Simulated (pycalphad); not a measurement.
**Effect of Cr content in Zn-Cr**

Computed with pycalphad from the COST 507 light-alloy database (1999), at 1 atm. The data set is of 1999 and partly superseded. Amounts are mole fractions of atoms.

### Question
One of these alloys has its liquidus at 1119 K, its solidus at 693 K, and holds CRZN17 0.73, hcp (Zn) 0.27 at 650 K. Which?
A. Zn-2.7Cr (at.%)
B. Zn-0.67Cr (at.%)
C. Zn-4.05Cr (at.%)
D. Zn-1.35Cr (at.%)

### Answer
C, Zn-4.05Cr (at.%). The others: Zn-0.67Cr (at.%), liquidus 830, solidus 693; Zn-1.35Cr (at.%), liquidus 927, solidus 693; Zn-2.7Cr (at.%), liquidus 1042, solidus 693

Database names, with the compositions (at.%) that they take in these runs: CRZN17: Zn 94 Cr 6.
